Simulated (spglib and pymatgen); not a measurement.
The cell below is in an arbitrary setting: basis, origin, orientation and order of atoms are not standard.

```cif
data_B4Dy2Ru6
_chemical_formula_sum 'B4 Dy2 Ru6'
_space_group_name_H-M_alt 'P 1'
_space_group_IT_number 1
_cell_length_a 5.47251
_cell_length_b 9.47867
_cell_length_c 6.25099
_cell_angle_alpha 139.303
_cell_angle_beta 64.041
_cell_angle_gamma 90.000
loop_
_space_group_symop_operation_xyz
  'x, y, z'
loop_
_atom_site_label
_atom_site_type_symbol
_atom_site_fract_x
_atom_site_fract_y
_atom_site_fract_z
_atom_site_occupancy
B1 B 0.78823 0.91214 0.42296 1
B2 B 0.28823 0.41214 0.42296 1
B3 B 0.78823 0.24548 0.42296 1
B4 B 0.28823 0.74548 0.42296 1
Dy1 Dy 0.78823 0.57881 0.42296 1
Dy2 Dy 0.28823 0.07881 0.42296 1
Ru1 Ru 0.53823 0.32881 0.92296 1
Ru2 Ru 0.28823 0.07881 0.92296 1
Ru3 Ru 0.03823 0.82881 0.92296 1
Ru4 Ru 0.78823 0.07881 0.92296 1
Ru5 Ru 0.28823 0.57881 0.92296 1
Ru6 Ru 0.78823 0.57881 0.92296 1
```

### Question
What is the symmetry of this crystal? Give space group, standard cell and sites.

### Answer
Hexagonal, point group 6/mmm, Pearson symbol hP6; the primitive cell holds 6 atoms. Sites, in one of the equivalent choices of origin:

Space group P6/mmm (No. 191); a = b = 5.473 Å, c = 3.021 Å, α = β = 90.00°, γ = 120.00°

```
atom  site  symmetry       x       y       z
----  ----  --------  ------  ------  ------
Dy      1a     6/mmm  0.0000  0.0000  0.0000
B       2c      -6m2  0.3333  0.6667  0.0000
Ru      3g       mmm  0.5000  0.5000  0.5000
```

The structure is the DFT-relaxed one (GGA, GGA+U or r2SCAN) of Materials Project entry mp-3092. By spglib and pymatgen, symprec 0.01 Å.
